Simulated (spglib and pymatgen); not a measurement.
```
Nd2Fe2Si2C
1.0
    5.40693    -1.99947     0.00000
    5.40693     1.99947     0.00000
   -4.34952     0.00000     5.44773
Nd Fe Si C
2 2 2 1
Cartesian
  9.30919   0.00000   1.09374
 -2.84485   0.00000   4.35399
  1.49848   0.00000   2.24577
  4.96586   0.00000   3.20196
  6.27757   0.00000   1.30375
  0.18677   0.00000   4.14398
  3.23217   0.00000   2.72387
```

Compute the reciprocal basis b1, b2, b3 (a_i·b_j = 2π δ_ij).

rows in 1/Å:
```
 0.5810  -1.5712   0.4639
 0.5810   1.5712   0.4639
 0.0000   0.0000   1.1534
```

Zone volume 2.106 Å⁻³.

Reduce the Γ-centred 6×6×4 Monkhorst–Pack mesh by symmetry and time reversal: how many points are left?

47 of 144.

Structure: Materials Project mp-6638, relaxed with DFT. (spglib and pymatgen; tolerance 0.01 Å.)
